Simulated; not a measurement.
# A series of runs on HfGe (P6_3/mmc, 8 atoms in the cell)

```xyz
8
Lattice="3.8661 0.0000 0.0000 -1.9330 3.3481 0.0000 0.0000 0.0000 13.0427" Properties=species:S:1:pos:R:3 pbc="T T T"
Hf     0.0000     2.2321     1.6303
Hf     1.9330     1.1160     8.1517
Hf     1.9330     1.1160    11.4124
Hf     0.0000     2.2321     4.8910
Ge     0.0000     0.0000     0.0000
Ge     0.0000     0.0000     6.5214
Ge     0.0000     2.2321     9.7820
Ge     1.9330     1.1160     3.2607
```

Base run A: the program with PBE, self-consistent single point.

Its settings: basis.ecutwfc = 420 eV; kpoints.mp_grid.grid = 7 7 2; hamiltonian.xc = pbe; hamiltonian.pseudopotentials = {kind: paw} (the program's default PAW files); scf.occupations.method = gaussian; scf.occupations.width = 0.272 eV.

The starting cell was generated: these elements placed on a structure prototype, without a prior relaxation; it need not be a known phase or ordering of this composition. Its lattice was rescaled by a random factor within 2.5 % of one. The program's pressure includes its estimate of the finite-basis (Pulay) stress.

Run A gave: pressure (GPa) -2.34; largest force (eV/Å) 0.798; rough core time (s) 9.

Runs:
- B: magnetization.noncollinear: default → true; magnetization.spin_orbit: default → true [PBE with spin-orbit coupling]
- C: hamiltonian.pseudopotentials: {kind: paw} (the program's default PAW files) → {kind: paw_fr}; magnetization.noncollinear: default → true; magnetization.spin_orbit: default → false
- D: hamiltonian.xc: pbe → lda; magnetization.noncollinear: default → true; magnetization.spin_orbit: default → true [LDA (PW92) with spin-orbit coupling]

Question: What does run D change against A?

Answer: The pressure goes from -2.34 to -9.62 GPa and the largest force goes from 0.798 to 0.723 eV/Å.

Question: What does run B change against A?

Answer: The pressure goes from -2.34 to -2.54 GPa and the largest force hardly changes (0.798 to 0.794 eV/Å).

```csv
run,pressure (GPa),largest force (eV/Å),rough core time (s)
A,-2.34,0.798,9
B,-2.54,0.794,80
C,-2.34,0.799,80
D,-9.62,0.723,90
```

Keys are those of the program.
